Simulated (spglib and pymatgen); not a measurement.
This cell was written in a non-standard basis with a shifted origin.

```cif
data_Cu2Pb2Sm2
_chemical_formula_sum 'Cu2 Pb2 Sm2'
_space_group_name_H-M_alt 'P 1'
_space_group_IT_number 1
_cell_length_a 8.85044
_cell_length_b 7.54423
_cell_length_c 11.00726
_cell_angle_alpha 46.734
_cell_angle_beta 156.059
_cell_angle_gamma 148.475
loop_
_space_group_symop_operation_xyz
  'x, y, z'
loop_
_atom_site_label
_atom_site_type_symbol
_atom_site_fract_x
_atom_site_fract_y
_atom_site_fract_z
_atom_site_occupancy
Cu1 Cu 0.48787 0.38161 0.50186 1
Cu2 Cu 0.48787 0.21495 0.16853 1
Pb1 Pb 0.48787 0.78860 0.50186 1
Pb2 Pb 0.48787 0.62194 0.16853 1
Sm1 Sm 0.48787 0.72486 0.83519 1
Sm2 Sm 0.48787 0.22486 0.83519 1
```

Question: Determine the space group and list the independent atoms.

Answer: Hexagonal, point group 6mm, Pearson symbol hP6; the primitive cell holds 6 atoms. Sites, in one of the equivalent choices of origin:

Space group P6₃mc (No. 186); a = b = 4.6276 Å, c = 7.5442 Å, α = β = 90.00°, γ = 120.00°

```json
[
 {"atom": "Sm", "site": "2a", "symmetry": "3m.", "x": "0.0000", "y": "0.0000", "z": "0.4924"},
 {"atom": "Cu", "site": "2b", "symmetry": "3m.", "x": "0.6667", "y": "0.3333", "z": "0.3158"},
 {"atom": "Pb", "site": "2b", "symmetry": "3m.", "x": "0.3333", "y": "0.6667", "z": "0.2228"}
]
```

The structure is the DFT-relaxed one (GGA, GGA+U or r2SCAN) of Materials Project entry mp-20637. Worked out with spglib and pymatgen to 0.01 Å.
